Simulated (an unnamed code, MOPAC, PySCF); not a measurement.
Dimer: CHN (SMILES C#N) (first 3 atoms) with AsH3 (SMILES [AsH3]); geometry from B3LYP-D3(BJ)/def2-TZVP, rigid monomers moved along the line of their centres of mass till N2···As4 is 3.06 Å.
(charge 0, multiplicity 1):
```xyz
7

C      0.6796     0.2139    -0.3960
N      1.2349     0.0147     0.5863
H      0.1602     0.3996    -1.3091
As    -0.0141    -0.0622     3.3825
H      1.2088     0.8401     3.4707
H      0.8414    -1.3141     3.2477
H     -0.0938    -0.2059     4.9022
```

Monomers are frozen at their geometry in the pair; levels with a basis set take the counterpoise correction. Rows marked so take none.

Rows in STO-3G carry no dispersion term and start afresh at each structure; the Pople sets are all-electron and without relativity. The state reached by PM7 isn't checked; PM7 holds dispersion and hydrogen-bond terms.

Run with the unnamed code with Gaussian orbitals; MOPAC for PM7 (differences of heats of formation); PySCF for STO-3G rows.

Problem. Predict the interaction energy from PM7.

Solution. 0.1 kcal/mol

Problem. What interaction energy does HF/STO-3G (no counterpoise) give?

Solution. 0.6 kcal/mol

Problem. Give the interaction energy at the level B3LYP/def2-TZVPPD.

Solution. 0.9 kcal/mol
